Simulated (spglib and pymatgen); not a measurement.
**DyCd2 in P6/mmm**

Space group P6/mmm (No. 191); a = 4.910 Å, b = 4.910 Å, c = 3.472 Å, α = 90.00°, β = 90.00°, γ = 120.00°

```csv
atom,site,symmetry,x,y,z
Dy,1a,6/mmm,0.0000,0.0000,0.0000
Cd,2d,-6m2,0.3333,0.6667,0.5000
```

**Question.** Do the factor-group analysis of the Γ-point phonons.

**Answer.** Point group 6/mmm, 3 atoms in the primitive cell, 9 modes. Γ = B1g + E2g + 2A2u + 2E1u. Acoustic: A2u + E1u. IR active: A2u + E1u. Raman active: E2g. Silent: B1g. (Labels as in phonopy's character tables, standard setting.)

The structure is the DFT-relaxed one (GGA, GGA+U or r2SCAN) of Materials Project entry mp-11294. Analysis: spglib and pymatgen, 0.01 Å.
